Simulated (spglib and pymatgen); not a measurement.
Film: Ba3Zr2O7, I4/mmm (No. 139), a = b = 4.2111 Å, c = 21.9467 Å, α = β = γ = 90.00°.

Substrate: MgO, Fm-3m (No. 225), a = b = c = 4.1940 Å, α = β = γ = 90.00°; face (110).

Problem. How well do low-index faces of Ba3Zr2O7 match MgO (110)? Give a small common cell within about 3 % in length and 1 % in angle.

Solution. This is not unique; one that fits is lattice matching after Zur and McGill, cells up to 250 Å², about 3 % in length and 1 % in angle, strain as put on the film; geometry alone, chemistry at the interface ignored.

```json
[
 {"film face": "(001)", "film meshes": "5", "substrate meshes": "7", "area (Å²)": "87.1", "side 1 (Å)": "4.19", "side 2 (Å)": "20.76", "angle (°)": "90.0", "strain 1 (%)": "-0.4", "strain 2 (%)": "-1.4"},
 {"film face": "(100)", "film meshes": "2", "substrate meshes": "15", "area (Å²)": "186.6", "side 1 (Å)": "4.19", "side 2 (Å)": "44.48", "angle (°)": "90.0", "strain 1 (%)": "-0.4", "strain 2 (%)": "+1.3"},
 {"film face": "(110)", "film meshes": "3", "substrate meshes": "16", "area (Å²)": "199.0", "side 1 (Å)": "5.93", "side 2 (Å)": "33.68", "angle (°)": "84.9", "strain 1 (%)": "-0.4", "strain 2 (%)": "+1.9"},
 {"film face": "(101)", "film meshes": "4", "substrate meshes": "15", "area (Å²)": "186.6", "side 1 (Å)": "4.19", "side 2 (Å)": "44.48", "angle (°)": "90.0", "strain 1 (%)": "-0.4", "strain 2 (%)": "-0.5"}
]
```

MgO: The structure is the DFT-relaxed one (GGA, GGA+U or r2SCAN) of Materials Project entry mp-1265.

The structure is the DFT-relaxed one (GGA, GGA+U or r2SCAN) of Materials Project entry mp-755895. Analysis: spglib and pymatgen, 0.01 Å.
